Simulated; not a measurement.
## Unnamed-code run on LuNi₃ (Pm-3m, 4 atoms in the cell): self-consistent single point

Method: PBEsol, default PAW files made with PBE (plane waves; the unnamed code).

Input:

Input for the unnamed code:
```yaml
crystal:
  lattice:
    - [3.77953800, 0.00000000, 0.00000000]
    - [0.00000000, 3.77953800, 0.00000000]
    - [0.00000000, 0.00000000, 3.77953800]
  atoms:
    - { symbol: Lu, position_ang: [0.00000000, 0.00000000, 0.00000000] }
    - { symbol: Ni, position_ang: [0.00000000, 1.88976900, 1.88976900], spin: 2.0 }
    - { symbol: Ni, position_ang: [1.88976900, 0.00000000, 1.88976900], spin: 2.0 }
    - { symbol: Ni, position_ang: [1.88976900, 1.88976900, 0.00000000], spin: 2.0 }
kpoints:
  mp_grid: { grid: [12, 12, 12] }
hamiltonian:
  xc: pbesol
  pseudopotentials: { kind: paw }
magnetization:
  spin_polarized: true
scf:
  occupations: { method: gaussian, width: 0.1 }
output:
  forces: true
  eigenvalues: true
  stress: true
```

The program printed (abridged):

```
WARN basis.ecutwfc = 420 eV, the default
WARN dft: RAYON_NUM_THREADS=1 ignored (pool sized by the plan → 1); use --threads N
Pseudopotentials: kind: paw
Pseudopotential: Lu, paw, valence charge 25
Pseudopotential: Ni, paw, valence charge 18
Crystal: 4 atoms, lattice volume = 53.990 Å³
Basis set: ecut = 420 eV, 1021 PW (Γ), exchange–correlation on 54×54×54 points (8 copies of the dense FFT grid, shifted against one another)
Bands: 51, of which v1, the nominal top of the filled ones, is band 40 counted from 1 (39 counted from 0)
Symmetry: 48 space group operations
Space group: Pm-3m (ITA 221), of the structure as read, at distance tolerance 3.8e-5 Å
Magnetic group: BNS 221.92 (UNI 1594), of the structure as read, at distance tolerance 3.8e-5 Å
k-points: 84 of 1728
PAW frozen core: Lu, regenerated for the run's functional, and the local potential with it
PAW frozen core: Ni, regenerated for the run's functional, and the local potential with it
Initial density: superposition of atomic densities (chi_scale 0.1, normalization cell, long waves kept (reshape's long-wave potential 0.00 eV rms))
Starting moments: Σ|m| = 6 μB on 3 of 4 sites
Initial wavefunctions: pseudopotential atomic-orbital guess
Eigensolver: davidson
Functional: x = pbesol(κ = 0.804, μ = 0.12345679012345678), c = pbesol(β = 0.046)
SCF iter   1: F=—  HF=-32030.970936 eV  |F-HF|=—  |Δ(HF+E_count)|=         —  Δρ=2.74e-1 (↑2.74e-1 ↓7.70e-2)  dr2=1.98e1  dr2_m=1.41e1  M=0.963 μB ∫|m|=1.574 μB  β_m=0.30  ethr=3.10e-3  ⟨swp⟩=6.0  Hψ=37188  notcnv=0  defer=8
Mixer restart at iter 1: flushing history
all-band conjugate gradients solve this SCF's bands
preconditioner: auto → Kerker (q_TF=auto, 2.907 Å⁻¹)
spin=Collinear: Kerker preconditioning applied to the charge; magnetization (m = ρ↑ − ρ↓) channel mixes plain (no charge-response kernel on spin).
SCF iter   2: F=—  HF=-32024.710740 eV  |F-HF|=—  |Δ(HF+E_count)|=    6.26e0  Δρ=1.38e-1 (↑1.13e-1 ↓1.38e-1)  dr2=4.98e-1  dr2_m=7.68e0  M=0.840 μB ∫|m|=1.369 μB  β_m=0.41  ethr=3.10e-3  ⟨swp⟩=3.7  Hψ=19167  notcnv=0  defer=831
SCF iter   3: F=—  HF=-32025.999399 eV  |F-HF|=—  |Δ(HF+E_count)|=    1.29e0  Δρ=7.21e-2 (↑7.18e-2 ↓7.21e-2)  dr2=1.57e-1  dr2_m=2.52e0  M=0.821 μB ∫|m|=1.266 μB  β_m=0.64  ethr=6.30e-4  ⟨swp⟩=3.3  Hψ=24144  notcnv=0  defer=848
SCF iter   4: F=—  HF=-32027.657826 eV  |F-HF|=—  |Δ(HF+E_count)|=    1.66e0  Δρ=5.10e-2 (↑1.79e-2 ↓5.10e-2)  dr2=1.89e0  dr2_m=1.45e-1  M=0.456 μB ∫|m|=0.760 μB  β_m=0.82  ethr=1.99e-4  ⟨swp⟩=3.3  Hψ=18527  notcnv=0  defer=848
SCF iter   5: F=—  HF=-32027.688552 eV  |F-HF|=—  |Δ(HF+E_count)|=   3.07e-2  Δρ=1.13e-2 (↑1.13e-2 ↓8.02e-3)  dr2=8.27e-2  dr2_m=2.19e-2  M=0.403 μB ∫|m|=0.586 μB  β_m=0.66  ethr=1.99e-4  ⟨swp⟩=3.9  Hψ=24049  notcnv=0  defer=853
SCF iter   6: F=—  HF=-32027.580839 eV  |F-HF|=—  |Δ(HF+E_count)|=   1.08e-1  Δρ=1.34e-2 (↑4.71e-3 ↓1.34e-2)  dr2=6.89e-2  dr2_m=1.56e-2  M=0.435 μB ∫|m|=0.629 μB  β_m=0.62  ethr=1.05e-4  ⟨swp⟩=3.5  Hψ=22411  notcnv=0  defer=853
SCF iter   7: F=—  HF=-32027.626495 eV  |F-HF|=—  |Δ(HF+E_count)|=   4.57e-2  Δρ=3.68e-3 (↑1.66e-3 ↓3.68e-3)  dr2=9.14e-3  dr2_m=2.74e-3  M=0.470 μB ∫|m|=0.703 μB  β_m=0.71  ethr=8.72e-5  ⟨swp⟩=2.6  Hψ=17748  notcnv=0  defer=857
SCF iter   8: F=—  HF=-32027.625325 eV  |F-HF|=—  |Δ(HF+E_count)|=   1.17e-3  Δρ=8.02e-4 (↑5.82e-4 ↓8.02e-4)  dr2=4.27e-4  dr2_m=1.84e-4  M=0.471 μB ∫|m|=0.699 μB  β_m=0.85  ethr=1.16e-5  ⟨swp⟩=2.0  Hψ=14228  notcnv=0  defer=857
SCF iter   9: F=—  HF=-32027.625179 eV  |F-HF|=—  |Δ(HF+E_count)|=   1.46e-4  Δρ=6.41e-5 (↑6.05e-5 ↓6.41e-5)  dr2=6.25e-6  dr2_m=7.10e-8  M=0.471 μB ∫|m|=0.696 μB  β_m=0.93  ethr=5.40e-7  ⟨swp⟩=2.1  Hψ=14673  notcnv=0  defer=857
SCF iter  10: F=—  HF=-32027.625184 eV  |F-HF|=—  |Δ(HF+E_count)|=   4.62e-6  Δρ=2.67e-5 (↑2.67e-5 ↓2.10e-5)  dr2=8.15e-7  dr2_m=9.95e-9  M=0.471 μB ∫|m|=0.696 μB  β_m=0.96  ethr=7.91e-9  ⟨swp⟩=2.8  Hψ=16740  notcnv=0  defer=857
SCF iter  11: F=—  HF=-32027.625184 eV  |F-HF|=—  |Δ(HF+E_count)|=   6.08e-9  Δρ=1.09e-5 (↑6.30e-6 ↓1.09e-5)  dr2=1.18e-7  dr2_m=3.86e-9  M=0.471 μB ∫|m|=0.696 μB  β_m=0.98  ethr=1.03e-9  ⟨swp⟩=2.3  Hψ=15055  notcnv=0  defer=857
SCF iter  12: F=-32027.625184 eV  HF=-32027.625184 eV  |F-HF|=2.96e-8  |Δ(HF+E_count)|=   2.14e-8  Δρ=4.18e-6 (↑4.05e-6 ↓4.18e-6)  dr2=2.57e-8  dr2_m=2.54e-11  M=0.471 μB ∫|m|=0.696 μB  ethr=1.27e-10  ⟨swp⟩=11.1  Hψ=55323  notcnv=0
SCF 1 converged in 12 iterations: F = -32027.625184 eV  dr2 = 2.57e-8
WARN: the net moment that the starting moments add up to was not kept …
SCF converged after 12 iterations
Magnetization: 0.4710 μB (39.7355 up, 39.2645 down)
Absolute magnetization: 0.6960 μB (∫|ρ↑−ρ↓|, with the PAW one-centre terms)
Spin contamination: 0.0092 ħ² per cell (⟨S²⟩ above its minimum at these occupations)
Per-site moments (μB) at R_I (Å): [(-0.024691718955721025, 1.1024214916902997), (0.18834834243149456, 1.1024214916902997), (0.18834834243149495, 1.1024214916902997), (0.1883483424314945, 1.1024214916902997)]
Free energy (F): -32027.625184 eV
Harris-Foulkes:  -32027.625184 eV  (|F-HF|=2.96e-8)
Internal energy: -32027.607560 eV  (E = F + TS)
E sigma→0 (E₀):  -32027.616372 eV
Entropy (-TS):   -0.017624 eV (-4.406 meV/atom)
Fermi energy:    17.822087 eV
--- Per-component energies (eV) ---
  E_band       = -707.093841
  E_kinetic    = 1279.119294
  E_local      = -16345.501148  (includes V_loc(G=0)·N_el)
  E_nonlocal   = 2499.597887
  E_hartree    = 6844.574252
  E_xc         = -471.731987
  E_vxc        = -587.911653  (∫ρ·V_xc dr)
  E_paw        = -12050.498189  (= ΣΔE_a)
  E_vpaw       = -1241.565346  (= ΣTr[D̂ρ^β])
  E_aug_tail   = 0.001525  (compensation charges beyond the density's cutoff)
  E_ewald      = -13784.953228
  E_core_change = 1.784034  (= ΣΔE_core)
  E_smearing   = -0.017624  (= −TS)
  E_closure    = 0.000000  (closes the sum)
  Σ components = -32027.625184   (vs F -32027.625184, Δ=0.00e0)
--- Forces (eV/Å), atoms counted from 1 ---
  atom   1  Lu     0.00000000     0.00000000     0.00000000
   [... zero for the other atoms too ...]
  max |Σ_I F_I| component: 7.81e-29 eV/Å
--- Stress (GPa, compression-positive) ---
       -4.058880      -0.000000       0.000000
        0.000000      -4.058880       0.000000
       -0.000000       0.000000      -4.058880
  P = ⅓ Tr σ = -4.0589 GPa (-40.589 kbar)
  The stress holds the Pulay correction. Without it, at fixed plane waves, as pw.x and ABINIT print it: P = -4.1225 GPa
--- Band table (eV; the first three rows and the last of 168) ---
  k-point 0 ↑: bands = ["-84.6369", "-84.6242", "-84.6242", "-45.2125", "-45.2125", "-45.2125", "-45.1827", "-45.1827", "-45.1827", "-45.1342", "-45.1342", "-45.1342", "-36.7373", "-7.5272", "-7.5272", "-7.5272", "10.1212", "13.9705", "13.9705", [...]
  k-point 1 ↑: bands = ["-84.6367", "-84.6244", "-84.6242", "-45.2118", "-45.2118", "-45.2115", "-45.1829", "-45.1829", "-45.1827", "-45.1353", "-45.1347", "-45.1347", "-36.7369", "-7.5385", "-7.5272", "-7.5272", "10.2172", "14.0033", "14.0156", [...]
  k-point 2 ↑: bands = ["-84.6362", "-84.6250", "-84.6242", "-45.2100", "-45.2100", "-45.2089", "-45.1834", "-45.1834", "-45.1828", "-45.1383", "-45.1360", "-45.1360", "-36.7360", "-7.5694", "-7.5273", "-7.5273", "10.4994", "14.0780", "14.1368", [...]
  k-point 83 ↓: bands = ["-84.3898", "-84.3898", "-84.3898", "-45.0061", "-45.0061", "-45.0061", "-44.9468", "-44.9468", "-44.9468", "-44.9379", "-44.8519", "-44.8519", "-36.7406", "-7.6543", "-7.6543", "-7.6543", "13.9291", "13.9291", "13.9291", [...]
```

The run converged in 12 iterations.

The starting cell comes from a database of computed structures (which also holds hypothetical and non-ambient phases and stackings), without a prior relaxation at this level. Its lattice was rescaled by a random factor within 2.5 % of one. Spin-orbit coupling is off. The moments shrank to a small part of their start, a low-spin state that need not be the lowest. The program warned that a starting moment was not kept. With a pressure of about -4 GPa the cell is away from its equilibrium volume at this level. The unnamed code's pressure includes its estimate of the finite-basis (Pulay) stress.

Cost on one core of a shared machine: roughly 50 s.
